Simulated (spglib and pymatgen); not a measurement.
# Na3Pd: one structure

```
Na3Pd
1.0
   -2.37533     2.37533     4.20227
    2.37533    -2.37533     4.20227
    2.37533     2.37533    -4.20227
Na Pd
3 1
Cartesian
  0.00000   2.37533   2.10114
  2.37533   0.00000   2.10114
  0.00000   0.00000   4.20227
  0.00000   0.00000   0.00000
```

### Question
Give the reciprocal lattice vectors (with 2π) and the volume of the Brillouin zone.

### Answer
rows in 1/Å:
```
0.0000  1.3226  0.7476
1.3226  0.0000  0.7476
1.3226  1.3226  0.0000
```

Zone volume 2.615 Å⁻³.

### Question
How many irreducible k-points remain of a Γ-centred 13×13×13 mesh, with time reversal?

### Answer
196 of 2197.

Coordinates from mp-1186067 of the Materials Project (computed, not measured). By spglib and pymatgen, symprec 0.01 Å.
